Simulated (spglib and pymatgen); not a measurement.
Er6CoBr10: triclinic, a = 7.1852 Å, b = 8.8577 Å, c = 9.0235 Å, α = 107.97°, β = 97.11°, γ = 105.13°.

Task: Give the spacings of the planes (332) and (2 -1 -1) and the angle between them.

Result: d(332) = 1.279 Å, d(2 -1 -1) = 3.355 Å, angle between normals 77.5°; both lie in the zone [-1 7 -9].

Task: Compute d for (1 1 -2) and (012) and their interplanar angle.

Result: d(1 1 -2) = 3.797 Å, d(012) = 3.261 Å, angle between normals 110.1°; both lie in the zone [4 -2 1].

Task: Give the spacings of the planes (131) and (-1 0 2) and the angle between them.

Result: d(131) = 1.992 Å, d(-1 0 2) = 3.976 Å, angle between normals 78.6°; both lie in the zone [2 -1 1].

Structure: Materials Project mp-1189721, relaxed with DFT. Worked out with spglib and pymatgen to 0.01 Å.
